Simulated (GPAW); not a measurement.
**STM contrast on 1T-TiSeTe monolayer**

What would a tunnelling microscope show on 1T-TiSeTe monolayer?

Calculated with GPAW 26.7.0; GPAW, PAW setups; layer in a repeated cell with vacuum, relaxation of atoms and in-plane cell, in the first sound run; inputs show where later runs differ.

## (1) The starting structure

The cell holds 3 atoms: 1 Te, 1 Ti and 1 Se. Its edges and angles: a = 3.645 Å, b = 3.645 Å, c = 21.534 Å, α = 90.0°, β = 90.0°, γ = 120.0°. Vacuum lies along c.

## (2) Relaxing the atoms

The atoms are relaxed first, since the surface dipole, and with it the work function, follows the positions of the outer layers.

run.py reads:

```python
import json
import numpy as np
from ase import Atoms
from ase.filters import FrechetCellFilter
from ase.optimize import BFGS
from gpaw import GPAW, PW

slab = Atoms(
    ['Te', 'Ti', 'Se'],
    positions=[
        [1.82250, 1.05222, 9.00000],
        [0.00000, 0.00000, 10.90707],
        [-0.00000, 2.10444, 12.53401]],
    cell=[[3.645, 0.0, 0.0], [-1.8225, 3.15666, 0.0], [0.0, 0.0, 21.534]],
    pbc=[True, True, True])

slab.calc = GPAW(mode=PW(600), xc='PBE', kpts={'size': (9, 9, 1), 'gamma': True},
                 occupations={'name': 'fermi-dirac', 'width': 0.05}, nbands='160%',
                 convergence={'density': 1e-05}, maxiter=200,
                 symmetry={'tolerance': 1e-3}, txt='slab.txt')
result = {}
# The in-plane cell is free; stress needs a cell that repeats along all three vectors
path = []
opt = BFGS(FrechetCellFilter(slab, mask=[1, 1, 0, 0, 0, 1]), maxstep=0.2)
opt.attach(lambda: path.append((slab.get_potential_energy(), slab.positions.tolist(), slab.get_forces().tolist())))
result['relaxed'] = bool(opt.run(fmax=0.02, steps=45))
result['path'] = path
result['cell'] = slab.cell.tolist()
print('in-plane lattice', slab.cell.cellpar().round(4)[[0, 1, 5]])
energy = slab.get_potential_energy()
fermi = slab.calc.get_fermi_level()
v = slab.calc.get_electrostatic_potential().mean((0, 1)) - fermi
n = slab.calc.get_pseudo_density().mean((0, 1))
L = slab.cell[2, 2]
z = np.arange(len(v)) * L / len(v)
low, high = slab.positions[:, 2].min(), slab.positions[:, 2].max()
below, above = np.interp([low - 6.8, high + 6.8], z, v)
slopes = [np.interp(x, z, np.gradient(v, z)) for x in (low - 6.8, high + 6.8)]
eps = np.array([[slab.calc.get_eigenvalues(k, s) for k in range(len(slab.calc.get_ibz_k_points()))]
                for s in range(slab.calc.get_number_of_spins())]) - fermi
top, bottom = eps[eps < 0].max(), eps[eps > 0].min()
dipole = slab.get_dipole_moment()[2]
print(f'energy {energy:.4f} eV, Fermi level {fermi:.4f} eV, dipole {dipole:.5f} e A')
print(f'potential 6.8 A off the faces, from the Fermi level: lower {below:.4f} eV, upper {above:.4f} eV')
print(f'slope of the potential there: lower {slopes[0]:.5f}, upper {slopes[1]:.5f} eV/A')
print(f'nearest levels on the mesh: {top:.4f} and {bottom:.4f} eV')
print('magnetic moment', round(slab.get_magnetic_moment(), 3))
result.update(energy=energy, fermi=fermi, dipole=dipole, below=below, above=above, slopes=slopes, edges=[top, bottom],
              z=z.tolist(), v=v.tolist(), n=n.tolist(), positions=slab.positions.tolist(),
              forces=slab.get_forces(apply_constraint=False).tolist(), moments=slab.get_magnetic_moments().tolist())
json.dump(result, open('result.json', 'w'))
```

Run with:

```sh
> OMP_NUM_THREADS=1 OPENBLAS_NUM_THREADS=1 python run.py
```

The program printed:

```text
Step          Energy          fmax
BFGS:    0      -15.969355        1.435453
BFGS:    1      -16.018262        1.208506
BFGS:    2      -16.112155        0.470216
BFGS:    3      -16.119248        0.269329
BFGS:    4      -16.121503        0.212501
BFGS:    5      -16.126430        0.115176
BFGS:    6      -16.127239        0.113549
BFGS:    7      -16.131683        0.059763
BFGS:    8      -16.132665        0.025042
BFGS:    9      -16.132841        0.003918
in-plane lattice [  3.64   3.64 120.  ]
energy -16.1260 eV, Fermi level -1.5486 eV, dipole -0.01753 e A
potential 6.8 A off the faces, from the Fermi level: lower 4.9093 eV, upper 4.9682 eV
slope of the potential there: lower -0.01263, upper -0.01273 eV/A
nearest levels on the mesh: -0.0325 and 0.0035 eV
magnetic moment 0.0
```

Wall time 6.4 min (1 thread of Arm Neoverse V2, shared host); peak memory 0.37 GiB.

This step gave:

* dipole along the normal: -0.01753 e·Å
* levels nearest the Fermi level on the mesh: -0.03247, 0.003505 eV from the Fermi level

Electrostatic potential energy of an electron (without an applied field's), less the Fermi level, planar mean against z:

```csv
z (Å),"electrostatic potential energy of an electron (without an applied field's), less the Fermi level, planar mean (eV)"
0,4.94
1,4.93
2,4.91
3,4.90
4,4.89
5,4.87
6,4.85
7,4.68
8,2.00
9,-18.4
10,-3.06
11,-12.5
12,-9.74
13,-1.78
14,4.69
15,5.01
16,5.01
17,5.00
18,4.98
19,4.97
20,4.96
21,4.95
```

The pseudo valence density, planar mean oscillates, so the rows of the table below give means over windows of 1 Å about each position, cut where the curve ends. Its maxima inside the range that stand out by 2 % of the span (Å: e/Å³): 8.6: 0.283, 9.6: 0.331, 11.0: 1.07, 12.7: 0.327. Its minima: 9.1: 0.103, 10.2: 0.281, 12.4: 0.192.

Table of pseudo valence density, planar mean by z; means over each step:

```csv
z (Å),"pseudo valence density, planar mean (e/Å³)"
5,3.7e-5
6,6.3e-4
7,0.0107
8,0.130
9,0.201
10,0.327
11,0.821
12,0.352
13,0.223
14,0.0262
15,0.00123
16,5.8e-5
```

The relaxation lowered the energy of the cell by 0.161 eV (energies extrapolated to zero smearing; the optimiser's log prints free energies). The largest force left on a free atom is 0.0039 eV/Å.

## (3) Plane waves, PBE

The work function is the vacuum plateau of the electrostatic potential less the Fermi level; a dipole layer lets the two faces have plateaus of their own.

This step: GPAW, PAW setups; slab in vacuum (GPAW 26.7.0).

The cell differs from the one that the last finished run ended in (c 21.534 → 21.285 Å).

run.py reads:

```python
import json
import numpy as np
from ase import Atoms
from ase.dft.stm import STM
from gpaw import GPAW, PW

slab = Atoms(
    ['Te', 'Ti', 'Se'],
    positions=[
        [1.81999, 1.05077, 9.00000],
        [0.00000, -0.00000, 10.85767],
        [0.00000, 2.10155, 12.28555]],
    cell=[[3.63999, 0.0, 0.0], [-1.81999, 3.15232, 0.0], [0.0, 0.0, 21.2855]],
    pbc=[True, True, False])

slab.calc = GPAW(mode=PW(400), xc='PBE', kpts={'size': (9, 9, 1), 'gamma': True},
                 occupations={'name': 'fermi-dirac', 'width': 0.05}, nbands='160%',
                 convergence={'density': 1e-05}, maxiter=200,
                 poissonsolver={'dipolelayer': 'xy'},
                 symmetry={'tolerance': 1e-3}, txt='slab.txt')
result = {}
energy = slab.get_potential_energy()
fermi = slab.calc.get_fermi_level()
v = slab.calc.get_electrostatic_potential().mean((0, 1)) - fermi
n = slab.calc.get_pseudo_density().mean((0, 1))
L = slab.cell[2, 2]
z = np.arange(len(v)) * L / len(v)
low, high = slab.positions[:, 2].min(), slab.positions[:, 2].max()
below, above = np.interp([low - 6.8, high + 6.8], z, v)
slopes = [np.interp(x, z, np.gradient(v, z)) for x in (low - 6.8, high + 6.8)]
eps = np.array([[slab.calc.get_eigenvalues(k, s) for k in range(len(slab.calc.get_ibz_k_points()))]
                for s in range(slab.calc.get_number_of_spins())]) - fermi
top, bottom = eps[eps < 0].max(), eps[eps > 0].min()
dipole = slab.get_dipole_moment()[2]
print(f'energy {energy:.4f} eV, Fermi level {fermi:.4f} eV, dipole {dipole:.5f} e A')
print(f'potential 6.8 A off the faces, from the Fermi level: lower {below:.4f} eV, upper {above:.4f} eV')
print(f'slope of the potential there: lower {slopes[0]:.5f}, upper {slopes[1]:.5f} eV/A')
print(f'nearest levels on the mesh: {top:.4f} and {bottom:.4f} eV')
print('magnetic moment', round(slab.get_magnetic_moment(), 3))
result.update(energy=energy, fermi=fermi, dipole=dipole, below=below, above=above, slopes=slopes, edges=[top, bottom],
              z=z.tolist(), v=v.tolist(), n=n.tolist(), positions=slab.positions.tolist(),
              forces=slab.get_forces(apply_constraint=False).tolist(), moments=slab.get_magnetic_moments().tolist())

# Images need the states of the whole zone, up to time reversal
slab.calc = slab.calc.fixed_density(symmetry={'point_group': False}, txt='states.txt', nbands='220%',
                                    convergence={'bands': 'CBM+0.8'})
stm = STM(slab)
result['stm'] = []
for bias in [-0.5, 0.5]:
    height = high + 3.0
    current = stm.get_averaged_current(bias, height)
    x, y, h = stm.scan(bias, current)
    i, f = divmod(height / L * stm.ldos.shape[2], 1)
    I = abs((1 - f) * stm.ldos[:, :, int(i)] + f * stm.ldos[:, :, int(i) + 1])
    print(f'bias {bias} V: mean current at 3.0 A {current:.4e}, corrugation {np.ptp(h):.4f} A')
    result['stm'].append(dict(bias=bias, current=current, h=(h - high).tolist(), I=I.tolist()))
json.dump(result, open('result.json', 'w'))
```

The program printed:

```text
energy -16.0482 eV, Fermi level -1.5079 eV, dipole -0.01303 e A
potential 6.8 A off the faces, from the Fermi level: lower 4.8376 eV, upper 5.0402 eV
slope of the potential there: lower 0.00002, upper 0.00001 eV/A
nearest levels on the mesh: -0.0321 and 0.0028 eV
magnetic moment 0.0
bias -0.5 V: mean current at 3.0 A 3.0027e-06, corrugation 0.9685 A
bias 0.5 V: mean current at 3.0 A 1.8257e-05, corrugation 0.8809 A
```

Run time: 82 s. Hardware: 1 thread; peak memory 0.36 GiB.

Numbers from this step:

| Property | Result |
| --- | --- |
| dipole along the normal | -0.01303 e·Å |
| levels nearest the Fermi level on the mesh | -0.03209, 0.002796 eV from the Fermi level |
| upper work function | 5.040 eV |
| lower work function | 4.838 eV |
| corrugation -0.5 | 0.9685 Å |
| corrugation 0.5 | 0.8809 Å |

The electrostatic potential energy of an electron (without an applied field's), less the Fermi level, planar mean by z:

```csv
z (Å),"electrostatic potential energy of an electron (without an applied field's), less the Fermi level, planar mean (eV)"
0,4.94
1,4.84
2,4.84
3,4.84
4,4.84
5,4.84
6,4.82
7,4.61
8,1.11
9,-19.0
10,-2.83
11,-11.8
12,-12.1
13,-0.126
14,4.79
15,5.03
16,5.04
17,5.04
18,5.04
19,5.04
20,5.04
21,5.02
```

The pseudo valence density, planar mean by z:

```csv
z (Å),"pseudo valence density, planar mean (e/Å³)"
5.0,3.8e-5
5.5,1.5e-4
6.0,6.1e-4
6.5,0.00252
7.0,0.0101
7.5,0.0415
8.0,0.145
8.5,0.280
9.0,0.118
9.5,0.315
10.0,0.276
10.5,0.659
11.0,0.972
11.5,0.437
12.0,0.344
12.5,0.276
13.0,0.216
13.5,0.0611
14.0,0.0135
14.5,0.00283
15.0,6.4e-4
15.5,1.4e-4
16.0,3.2e-5
```

Tip height over the top atom over a1 and a2. Sample bias -0.5 V, constant current at the mean current 3.0 Å over the top atom.

Ten even steps from '0' (2.30 Å) to '9' (3.27 Å):
```
013467788887764310
134678899988764311
346789999998764322
467899999998764333
678999999998765445
778999999987765456
789999999987655556
889999999887655567
889999998876655667
888999888766555667
778888777665555667
777777766655555666
666666655555555556
444445555555555555
333334455666655443
111234556666655432
001235667777665321
001346778887764310
```
Columns: a1 from 0 to 0.944; rows upwards: a2 from 0 to 0.944.

Local density of states summed over the bias window over a1 and a2. Sample bias -0.5 V, constant height 3.0 Å over the top atom.

Ten even steps from '0' (0.32 × 1e-6 arbitrary) to '9' (7.61 × 1e-6 arbitrary):
```
000123455554321000
001235667665321000
112356788765321100
123567898765321101
235679999765321111
346789998764321112
456899998654322223
457889887543222223
556777765543222234
456666654432222234
445555443322222233
333333332222222223
222222222222222222
111111122222222211
100111122222222111
000001122333221100
000011233443321100
000112344544321100
```
Columns: a1 from 0 to 0.944; rows upwards: a2 from 0 to 0.944.

Tip height over the top atom over a1 and a2. Sample bias 0.5 V, constant current at the mean current 3.0 Å over the top atom.

Values in Å, 12 rows by 16 columns, each cell a mean:
```
2.47 2.61 2.76 2.89 3.00 3.07 3.12 3.15 3.15 3.11 3.04 2.97 2.86 2.71 2.57 2.45
2.66 2.79 2.92 3.02 3.10 3.16 3.20 3.21 3.18 3.14 3.06 2.97 2.86 2.72 2.60 2.56
2.86 2.97 3.06 3.14 3.19 3.22 3.24 3.23 3.19 3.14 3.06 2.97 2.86 2.76 2.71 2.75
2.97 3.06 3.14 3.20 3.23 3.24 3.24 3.23 3.19 3.13 3.04 2.96 2.86 2.80 2.80 2.87
3.05 3.13 3.19 3.22 3.23 3.24 3.23 3.21 3.16 3.08 3.00 2.93 2.87 2.86 2.90 2.97
3.09 3.15 3.19 3.21 3.21 3.21 3.19 3.16 3.10 3.03 2.96 2.90 2.87 2.89 2.94 3.01
3.06 3.10 3.13 3.14 3.13 3.12 3.09 3.05 3.00 2.95 2.90 2.88 2.88 2.91 2.96 3.01
3.00 3.02 3.04 3.04 3.03 3.02 2.99 2.96 2.92 2.90 2.88 2.87 2.88 2.91 2.94 2.97
2.88 2.89 2.88 2.89 2.89 2.88 2.88 2.88 2.87 2.88 2.88 2.87 2.87 2.87 2.88 2.88
2.73 2.71 2.72 2.74 2.77 2.80 2.84 2.87 2.90 2.91 2.91 2.89 2.87 2.83 2.79 2.76
2.50 2.50 2.55 2.64 2.74 2.83 2.91 2.96 2.98 2.99 2.97 2.93 2.86 2.77 2.67 2.57
2.38 2.44 2.57 2.71 2.84 2.94 3.00 3.05 3.07 3.05 3.01 2.95 2.86 2.74 2.59 2.45
```
Columns: a1 from 0 to 0.944; rows upwards: a2 from 0 to 0.944.

Local density of states summed over the bias window over a1 and a2. Sample bias 0.5 V, constant height 3.0 Å over the top atom.

Values in units of 1e-5 arbitrary, 12 rows by 16 columns, each cell a mean:
```
0.7 0.8 1.1 1.4 1.8 2.2 2.5 2.7 2.7 2.4 2.1 1.7 1.3 1.0 0.8 0.7
0.9 1.2 1.5 2.0 2.4 2.8 3.1 3.2 3.0 2.6 2.2 1.7 1.3 1.0 0.8 0.8
1.3 1.7 2.2 2.7 3.2 3.6 3.7 3.6 3.2 2.7 2.2 1.7 1.3 1.1 1.0 1.0
1.7 2.1 2.7 3.2 3.6 3.9 3.9 3.6 3.1 2.6 2.1 1.6 1.3 1.2 1.2 1.4
2.1 2.6 3.0 3.5 3.7 3.8 3.6 3.2 2.7 2.3 1.8 1.5 1.3 1.3 1.4 1.7
2.3 2.7 3.0 3.3 3.4 3.3 3.1 2.7 2.3 2.0 1.6 1.4 1.4 1.4 1.6 1.9
2.2 2.4 2.6 2.7 2.6 2.5 2.3 2.1 1.8 1.6 1.5 1.4 1.4 1.5 1.7 1.9
1.8 2.0 2.0 2.1 2.0 1.9 1.8 1.7 1.5 1.5 1.4 1.4 1.4 1.5 1.6 1.7
1.4 1.4 1.4 1.4 1.4 1.4 1.4 1.4 1.4 1.4 1.4 1.4 1.4 1.3 1.4 1.4
1.0 1.0 1.0 1.0 1.1 1.2 1.3 1.3 1.4 1.5 1.5 1.4 1.3 1.2 1.1 1.1
0.7 0.7 0.8 0.9 1.0 1.2 1.5 1.6 1.8 1.8 1.7 1.5 1.3 1.1 0.9 0.8
0.6 0.6 0.8 1.0 1.3 1.6 1.8 2.1 2.2 2.1 1.9 1.6 1.3 1.0 0.8 0.7
```
Columns: a1 from 0 to 0.944; rows upwards: a2 from 0 to 0.944.

The potential is flat to 2.4e-5 eV/Å where it is read, so the vacuum is wide enough.

## (4) A changed run

One more run, with changed settings.

run.py, as its differences from that of step 3:

```diff
@@ -3,3 +3,2 @@
 from ase import Atoms
-from ase.dft.stm import STM
 from gpaw import GPAW, PW
@@ -15,5 +14,5 @@
 
-slab.calc = GPAW(mode=PW(400), xc='PBE', kpts={'size': (9, 9, 1), 'gamma': True},
+slab.calc = GPAW(mode=PW(400), xc='PBE', kpts={'size': (1, 1, 1), 'gamma': True},
                  occupations={'name': 'fermi-dirac', 'width': 0.05}, nbands='160%',
-                 convergence={'density': 1e-05}, maxiter=200,
+                 convergence={'density': 1e-05}, maxiter=50,
                  poissonsolver={'dipolelayer': 'xy'},
@@ -42,16 +41,2 @@
               forces=slab.get_forces(apply_constraint=False).tolist(), moments=slab.get_magnetic_moments().tolist())
-
-# Images need the states of the whole zone, up to time reversal
-slab.calc = slab.calc.fixed_density(symmetry={'point_group': False}, txt='states.txt', nbands='220%',
-                                    convergence={'bands': 'CBM+0.8'})
-stm = STM(slab)
-result['stm'] = []
-for bias in [-0.5, 0.5]:
-    height = high + 3.0
-    current = stm.get_averaged_current(bias, height)
-    x, y, h = stm.scan(bias, current)
-    i, f = divmod(height / L * stm.ldos.shape[2], 1)
-    I = abs((1 - f) * stm.ldos[:, :, int(i)] + f * stm.ldos[:, :, int(i) + 1])
-    print(f'bias {bias} V: mean current at 3.0 A {current:.4e}, corrugation {np.ptp(h):.4f} A')
-    result['stm'].append(dict(bias=bias, current=current, h=(h - high).tolist(), I=I.tolist()))
 json.dump(result, open('result.json', 'w'))
```

The program printed:

```text
energy -5.0208 eV, Fermi level -0.8803 eV, dipole 0.03366 e A
potential 6.8 A off the faces, from the Fermi level: lower 4.8696 eV, upper 4.3359 eV
slope of the potential there: lower 0.00002, upper 0.00001 eV/A
nearest levels on the mesh: -0.1000 and 0.1038 eV
magnetic moment 0.0
```

Run time: 5.4 s. Hardware: 1 thread; peak memory 0.17 GiB.

The run finished. A setting was moved off its sound value on purpose, so it serves as a test and not as the result.

The fault put into the input: one k-point (kpts = [1, 1]).

Side by side:

```csv
quantity,this run,sound run,difference
dipole along the normal (e·Å),0.033660,-0.013026,0.0467
upper work function (eV),4.3359,5.0402,-0.704
lower work function (eV),4.8696,4.8376,0.0320
```

The two runs differ clearly in the upper work function: 4.34 eV against 5.04 eV.

## (5) Results

* work function, upper and lower face: 5.040 and 4.838 eV
* dipole along the normal: -0.0130 e Å
* corrugation at -0.5 V: 0.969 Å
* corrugation at 0.5 V: 0.881 Å

**Reading.** The tip height varies by 0.88 to 0.97 Å over the cell, much the same at every bias tried. Negative sample bias images filled states, positive bias empty ones. The two faces differ by 0.20 eV, the step that the slab's dipole makes (e p/(ε0 A) gives 0.21 eV), so the dipole layer is needed. The images are of Tersoff-Hamann type: an s-wave tip, no tip-sample forces, heights closer than in a microscope. The relaxation of atoms and cell ran in a fully periodic cell without the dipole layer, so the atoms of this polar layer felt a small spurious field. The runs had no spin polarisation, so a magnetic state, which thin layers of d-metal atoms can have, wasn't tested. The layer's cell and atoms come from the relaxation; spin-orbit coupling and temperature are left out.

[Logs are printed without paths, hosts, clocks, repeated set-up lines and the standing remarks that a program may print on its own settings, such as how far it seeks lower states.]

[Hosts, paths, dates, database ids (printed as entryN), source tags and the programs' standing remarks are cut or masked in the printed files.]
